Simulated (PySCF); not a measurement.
Gas-phase reaction: 2 AlCl2OH ⇌ AlCl + AlCl3 + 2 H + O2

Computed with PySCF and rigid-rotor harmonic-oscillator thermochemistry at 1 bar. † marks an energy on the PBE0/def2-TZVP geometry and frequencies. Open shells (unrestricted): H (multiplicity 2), O2 (multiplicity 3); the rest are closed-shell singlets. AlCl2OH: computed as isolated molecules; such fragments, hydroxides, amides, oligomers or adducts are transient or little studied in the gas.

HF/def2-TZVP† gives ΔH°(298 K) = 1045 kJ.

Problem. What do BLYP/def2-TZVP†, PBE0/def2-SVP†, r2SCAN/def2-TZVP† give?

Solution. BLYP/def2-TZVP†: 1136 kJ; PBE0/def2-SVP†: 1137 kJ; r2SCAN/def2-TZVP†: 1197 kJ. For scale, ΔH°(298 K) is 1045 kJ at this level, 1202 kJ at ωB97M-V/def2-TZVP†, and runs from 985 to 1646 kJ over the 20 levels computed.
